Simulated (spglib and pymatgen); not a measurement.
```yaml
crystal:
  lattice:
    - [4.07256, 0.00000, 0.00000]
    - [0.00000, 4.07256, 0.00000]
    - [0.00000, 0.00000, 8.32270]
  atoms:
    - { symbol: Tb, position: [0.00000, 0.50000, 0.27315] }
    - { symbol: Tb, position: [0.50000, 0.00000, 0.72685] }
    - { symbol: Se, position: [0.50000, 0.00000, 0.36924] }
    - { symbol: Se, position: [0.00000, 0.50000, 0.63076] }
    - { symbol: Se, position: [0.50000, 0.50000, 0.00000] }
    - { symbol: Se, position: [0.00000, 0.00000, 0.00000] }
```

### Question
Convert this structure to an XYZ file.

### Answer

```xyz
6
Lattice="4.0726 0.0000 0.0000 0.0000 4.0726 0.0000 0.0000 0.0000 8.3227" Properties=species:S:1:pos:R:3 pbc="T T T"
Tb     0.0000     2.0363     2.2733
Tb     2.0363     0.0000     6.0494
Se     2.0363     0.0000     3.0731
Se     0.0000     2.0363     5.2496
Se     2.0363     2.0363     0.0000
Se     0.0000     0.0000     0.0000
```

Coordinates from mp-1025077 of the Materials Project (computed, not measured). (spglib and pymatgen; tolerance 0.01 Å.)
